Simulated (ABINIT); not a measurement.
## Input and output of a self-consistent single point for Be₂C (Fm-3m, 3 atoms in the cell) (ABINIT)

Method of the run: PBE, norm-conserving pseudopotentials (PseudoDojo nc-sr-05 PBE standard) (plane waves; ABINIT).

Input:

```
# Be2C, PseudoDojo nc-sr-05 PBE standard
pp_dirpath "./"
pseudos "Be.upf, C.upf"
acell 5.7641278667 5.7641278667 5.7641278667
rprim
        -0.0000000000    0.7071067812    0.7071067812
         0.7071067812   -0.0000000000    0.7071067812
         0.7071067812    0.7071067812   -0.0000000000
natom 3
ntypat 2
znucl 4 6
typat 1 1 2
xred
         0.7500000000    0.7500000000    0.7500000000
         0.2500000000    0.2500000000    0.2500000000
         0.0000000000    0.0000000000    0.0000000000
ecut 44
ixc 11
occopt 3
tsmear 0.00036749
nband 11
kptopt 1
ngkpt 7 7 7
nshiftk 1
shiftk 0 0 0
nstep 80
toldfe 1.0e-09
prtwf 0
prtden 0
prtvol 1
enunit 2
```

Output (repeated stretches shortened):

```
 Symmetries : space group Fm -3 m (#225); Bravais cF (face-center cubic)

 -outvars: echo values of preprocessed input variables --------
            acell      5.7641278667E+00  5.7641278667E+00  5.7641278667E+00 Bohr
             ecut      4.40000000E+01 Hartree
           enunit           2
              ixc          11
         kptrlatt        7    0    0      0    7    0      0    0    7
          kptrlen      4.03488951E+01
            natom           3
            nband          11
            ngfft          36      36      36
             nkpt          20
            nstep          80
             nsym          48
           ntypat           2
           occopt           3
            rprim     -0.0000000000E+00  7.0710678120E-01  7.0710678120E-01
                       7.0710678120E-01 -0.0000000000E+00  7.0710678120E-01
                       7.0710678120E-01  7.0710678120E-01 -0.0000000000E+00
          spgroup         225
           toldfe      1.00000000E-09 Hartree
           tsmear      3.67490000E-04 Hartree
            typat      1  1  2
             xred      7.5000000000E-01  7.5000000000E-01  7.5000000000E-01
                       2.5000000000E-01  2.5000000000E-01  2.5000000000E-01
                       0.0000000000E+00  0.0000000000E+00  0.0000000000E+00
            znucl        4.00000    6.00000

== DATASET  1 ==================================================================

 Exchange-correlation functional for the present dataset will be:
  GGA: Perdew-Burke-Ernzerhof functional - ixc=11
 Citation for XC functional:
  J.P.Perdew, K.Burke, M.Ernzerhof, PRL 77, 3865 (1996)

 Real(R)+Recip(G) space primitive vectors, cartesian coordinates (Bohr,Bohr^-1):
 R(1)=  0.0000000  4.0758539  4.0758539  G(1)= -0.1226737  0.1226737  0.1226737
 R(2)=  4.0758539  0.0000000  4.0758539  G(2)=  0.1226737 -0.1226737  0.1226737
 R(3)=  4.0758539  4.0758539  0.0000000  G(3)=  0.1226737  0.1226737 -0.1226737
 Unit cell volume ucvol=  1.3542094E+02 bohr^3
 Angles (23,13,12)=  6.00000000E+01  6.00000000E+01  6.00000000E+01 degrees

 getcut: wavevector=  0.0000  0.0000  0.0000  ngfft=  36  36  36
         ecut(hartree)=     44.000   => boxcut(ratio)=   2.09159

12 -101130 1 -1 1358                          pspcod,pspxc,lmax,lloc,mmax
     nproj     2     2

12 -101130 1 -1 1248                          pspcod,pspxc,lmax,lloc,mmax
     nproj     2     2

   1.26108872E+02                                ecore*ucvol(ha*bohr**3)

_setup2: Arith. and geom. avg. npw (full set) are    1888.294    1888.264

--- !BeginCycle
solver: {iscf: 7, nstep: 80, nline: 4, wfoptalg: 0, }
tolerances: {toldfe: 1.00E-09, }
...

     iter   Etot(hartree)      deltaE(h)  residm     vres2
 ETOT  1  -33.881949311713    -3.388E+01 1.620E-01 2.908E+02
 ETOT  2  -33.938218489355    -5.627E-02 1.398E-02 1.200E+02
 ETOT  3  -33.959204247516    -2.099E-02 5.782E-03 2.456E-01
 ETOT  4  -33.959236685039    -3.244E-05 2.435E-03 4.586E-03
 ETOT  5  -33.959236900978    -2.159E-07 2.374E-04 1.090E-04
 ETOT  6  -33.959236909203    -8.225E-09 5.231E-04 4.901E-07
 ETOT  7  -33.959236909244    -4.106E-11 9.881E-05 1.306E-08
 ETOT  8  -33.959236909245    -1.592E-12 2.688E-04 8.010E-11

 At SCF step    8, etot is converged :
  for the second time, diff in etot=  1.592E-12 < toldfe=  1.000E-09

 Cartesian components of stress tensor (hartree/bohr^3)
  sigma(1 1)= -1.01837192E-04  sigma(3 2)=  0.00000000E+00
  sigma(2 2)= -1.01837192E-04  sigma(3 1)=  0.00000000E+00
  sigma(3 3)= -1.01837192E-04  sigma(2 1)=  0.00000000E+00

 ----iterations are completed or convergence reached----

 reduced coordinates (array xred) for    3 atoms
       0.750000000000      0.750000000000      0.750000000000
       0.250000000000      0.250000000000      0.250000000000
       0.000000000000      0.000000000000      0.000000000000
 cartesian forces (eV/Angstrom) at end:
    1      0.00000000000000    -0.00000000000000    -0.00000000000000
    2     -0.00000000000000     0.00000000000000     0.00000000000000
    3     -0.00000000000000    -0.00000000000000    -0.00000000000000
 frms,max,avg= 4.9033106E-28 8.4927831E-28   0.000E+00  0.000E+00  0.000E+00 e/A
 length scales=  5.764127866700  5.764127866700  5.764127866700 bohr
              =  3.050245094456  3.050245094456  3.050245094456 angstroms
 Fermi (or HOMO) energy (hartree) =   0.33583   Average Vxc (hartree)=  -0.43878
 Eigenvalues (hartree) for nkpt=  20  k points:
 kpt#   1, nband= 11, wtk=  0.00292, kpt=  0.0000  0.0000  0.0000 (reduced coord)
  -3.36109   -3.35969   -0.25646    0.29871    0.29871    0.29871    0.45286    0.45286
   0.45286    0.55142    0.78706
      occupation numbers for kpt#   1
   2.00000    2.00000    2.00000    2.00000    2.00000    2.00000    0.00000    0.00000
   0.00000    0.00000    0.00000
 prteigrs : prtvol=0 or 1, do not print more k-points.

 Fermi (or HOMO) energy (eV) =   9.13853   Average Vxc (eV)= -11.93980
 Eigenvalues (   eV  ) for nkpt=  20  k points:
 kpt#   1, nband= 11, wtk=  0.00292, kpt=  0.0000  0.0000  0.0000 (reduced coord)
 -91.45978  -91.42188   -6.97856    8.12821    8.12821    8.12821   12.32301   12.32301
  12.32301   15.00493   21.41709
 prteigrs : prtvol=0 or 1, do not print more k-points.

--- !EnergyTerms
comment             : Components of total free energy in Hartree
kinetic             :  2.17611833643510E+01
hartree             :  4.80257978473113E+00
xc                  : -7.12243413907274E+00
Ewald energy        : -1.87855564318372E+01
psp_core            :  9.31236133918789E-01
local_psp           : -1.75041319225785E+01
non_local_psp       : -1.80421136987579E+01
internal            : -3.39592369092454E+01
'-kT*entropy'       :  1.88157272471163E-16
total_energy        : -3.39592369092454E+01
total_energy_eV     : -9.24077831130158E+02
band_energy         : -1.29542231828122E+01
...

-Cartesian components of stress tensor (GPa)         [Pressure=  2.9962E+00 GPa]
- sigma(1 1)= -2.99615313E+00  sigma(3 2)=  0.00000000E+00
- sigma(2 2)= -2.99615313E+00  sigma(3 1)=  0.00000000E+00
- sigma(3 3)= -2.99615313E+00  sigma(2 1)=  0.00000000E+00

 Calculation completed.
```

The run converged in 8 iterations.

The starting cell comes from a database of computed structures (which also holds hypothetical and non-ambient phases and stackings), without a prior relaxation at this level. Its lattice was rescaled by a random factor within 2.5 % of one.
